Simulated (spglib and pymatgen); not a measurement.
Sr$_{3}$Cr$_{2}$O$_{8}$ structure problem

An unreduced description of a crystal follows.

```xyz
13
Lattice="-4.4620 -0.7375 -5.9398 3.1705 3.5841 -2.8267 -6.8246 -6.3563 -10.2503" Properties=species:S:1:pos:R:3 pbc="T T T"
Cr    -9.2430    -6.2083   -14.6673
Cr    -3.5489    -1.4285    -7.6837
O     -4.0501    -2.1275    -9.1323
O     -1.1919     0.2835    -5.5917
O     -3.1958     0.2218    -7.9176
O     -1.6050     2.0201    -9.3359
O     -8.7418    -5.5093   -13.2188
O     -6.6118    -2.9478   -13.0455
O     -2.7716    -1.5023    -4.1832
O     -6.1801    -4.6890    -9.3055
Sr    -4.8517    -0.9215   -13.9659
Sr     0.8326     1.5206    -4.4939
Sr    -4.7697    -3.1311   -11.2119
```

**Question.** What is the symmetry of this crystal? Give space group, standard cell and sites.

**Answer.** Trigonal, point group -3m, Pearson symbol hR13; the primitive cell holds 13 atoms. Sites, in one of the equivalent choices of origin:

Space group R-3m, hexagonal axes (No. 166); a = 5.558 Å, b = 5.558 Å, c = 20.222 Å, α = 90.00°, β = 90.00°, γ = 120.00°

| atom | site | symmetry | x | y | z |
|---|---|---|---|---|---|
| Sr | 6c | 3m | 0.0000 | 0.0000 | 0.2032 |
| Sr | 3a | -3m | 0.0000 | 0.0000 | 0.0000 |
| Cr | 6c | 3m | 0.0000 | 0.0000 | 0.4061 |
| O | 18h | .m | 0.1673 | 0.3345 | 0.1018 |
| O | 6c | 3m | 0.0000 | 0.0000 | 0.3228 |

Structure: Materials Project mp-18833, relaxed with DFT. Worked out with spglib and pymatgen to 0.01 Å.
